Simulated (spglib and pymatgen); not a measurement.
```
CELL_PARAMETERS angstrom
      6.22388     0.00000     0.00000
      0.00000     6.15624     0.00000
     -0.00350     0.00000     8.71292
ATOMIC_POSITIONS crystal
  Ba 0.50480 0.00000 0.24750
  Ba 0.49520 0.00000 0.75250
  Ba 0.00620 0.50000 0.75280
  Ba 0.99380 0.50000 0.24720
  Bi 0.50000 0.50000 0.50000
  Pb 0.00000 0.00000 0.50000
  Pb 0.50000 0.50000 0.00000
  Pb 0.00000 0.00000 0.00000
  O  0.06540 0.00000 0.24840
  O  0.93460 0.00000 0.75160
  O  0.56550 0.50000 0.74900
  O  0.43450 0.50000 0.25100
  O  0.25240 0.25140 0.53530
  O  0.74760 0.74860 0.46470
  O  0.74760 0.25140 0.46470
  O  0.25240 0.74860 0.53530
  O  0.74940 0.74940 0.03780
  O  0.25060 0.25060 0.96220
  O  0.25060 0.74940 0.96220
  O  0.74940 0.25060 0.03780
```

Q: Write the same structure as an XYZ file.

A: 
```xyz
20
Lattice="6.2239 0.0000 0.0000 0.0000 6.1562 0.0000 -0.0035 0.0000 8.7129" Properties=species:S:1:pos:R:3 pbc="T T T"
Ba     3.1409     0.0000     2.1564
Ba     3.0794     0.0000     6.5565
Ba     0.0360     3.0781     6.5591
Ba     6.1844     3.0781     2.1538
Bi     3.1102     3.0781     4.3565
Pb    -0.0017     0.0000     4.3565
Pb     3.1119     3.0781     0.0000
Pb     0.0000     0.0000     0.0000
O      0.4062     0.0000     2.1643
O      5.8142     0.0000     6.5486
O      3.5170     3.0781     6.5260
O      2.7034     3.0781     2.1869
O      1.5690     1.5477     4.6640
O      4.6513     4.6086     4.0489
O      4.6513     1.5477     4.0489
O      1.5690     4.6086     4.6640
O      4.6640     4.6135     0.3293
O      1.5563     1.5428     8.3836
O      1.5563     4.6135     8.3836
O      4.6640     1.5428     0.3293
```

Coordinates from mp-1228450 of the Materials Project (computed, not measured). Analysis: spglib and pymatgen, 0.01 Å.
